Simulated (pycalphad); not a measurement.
Source of the numbers: pycalphad with the COST 507 light-alloy database (1999); pressure 1 atm. These are 1990s assessments: newer ones move some temperatures and phases. Not assessed as a whole: an extrapolation from subsystems, which can miss ternary compounds. Phase fractions are per mole of atoms.

Give the equilibrium state of Mg-3.28Zn-11.85Cr (at.%) at 610 K.

hcp, fraction 0.853, with 2.9 Zn, <0.01 Cr at.%; bcc, fraction 0.118, with <0.01 Zn, >99.99 Cr at.%; MG7ZN3, fraction 0.029, with 28.2 Zn, no Cr at.%.

Give the equilibrium state of Mg-3.28Zn-11.85Cr (at.%) at 810 K.

hcp, fraction 0.689, with 1.1 Zn, <0.01 Cr at.%; liquid, fraction 0.193, with 12.9 Zn, <0.01 Cr at.%; bcc, fraction 0.118, with <0.01 Zn, 99.99 Cr at.%.

Database names, with the compositions (at.%) that they take in these runs: MG7ZN3: Mg 72 Zn 28. An entry "none" or "no" means that the model of the phase leaves that element out.
